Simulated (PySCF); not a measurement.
Gas-phase reaction: Se(CH3)2 + C4H10 (n-butane) → H2Se + 2 C3H7 (i-propyl)

Energies from PySCF, thermal terms from the rigid-rotor harmonic-oscillator model, ideal gas at 1 bar. S°(298 K) at PBE0/def2-TZVP differs from the NASA 1993 table for C4H10 (n-butane) (-9 J/mol/K); whether the harmonic model or the table's entry is off was not settled. † marks an energy on the PBE0/def2-TZVP geometry and frequencies; other levels use their own. 6-31G* has spherical d functions here. Open shells (unrestricted): C3H7 (i-propyl) (multiplicity 2); the rest are closed-shell singlets. Se: all electrons, no relativistic terms. The harmonic model lacks anharmonicity and excited electronic states, which grow with temperature; levels with a mode under 35 cm⁻¹ are left out. Internal rotation in Se(CH3)2, C4H10 (n-butane), C3H7 (i-propyl) is treated as a harmonic vibration of one conformer, which makes the entropy rough.

ΔH° and ΔS° at 298 K: HF/6-31G* 205 kJ, 201 J/K; M06-2X/def2-TZVP† 331 kJ, 207 J/K; PBE/def2-SVP 300 kJ, 206 J/K; PBE/def2-TZVP† 303 kJ, 207 J/K.

Task: With the heat capacities included, give log10 K (1 bar) at 500, 600, 800, 1000, 1800 K from HF/6-31G*, M06-2X/def2-TZVP†, PBE/def2-SVP, PBE/def2-TZVP†.

Result: 
```json
[
 {"T (K)": "500", "HF/6-31G*": "-10.8", "M06-2X/def2-TZVP†": "-23.8", "PBE/def2-SVP": "-20.5", "PBE/def2-TZVP†": "-20.8"},
 {"T (K)": "600", "HF/6-31G*": "-7.2", "M06-2X/def2-TZVP†": "-17.9", "PBE/def2-SVP": "-15.3", "PBE/def2-TZVP†": "-15.4"},
 {"T (K)": "800", "HF/6-31G*": "-2.7", "M06-2X/def2-TZVP†": "-10.7", "PBE/def2-SVP": "-8.7", "PBE/def2-TZVP†": "-8.8"},
 {"T (K)": "1000", "HF/6-31G*": "0.0", "M06-2X/def2-TZVP†": "-6.3", "PBE/def2-SVP": "-4.7", "PBE/def2-TZVP†": "-4.8"},
 {"T (K)": "1800", "HF/6-31G*": "4.8", "M06-2X/def2-TZVP†": "1.3", "PBE/def2-SVP": "2.2", "PBE/def2-TZVP†": "2.2"}
]
```
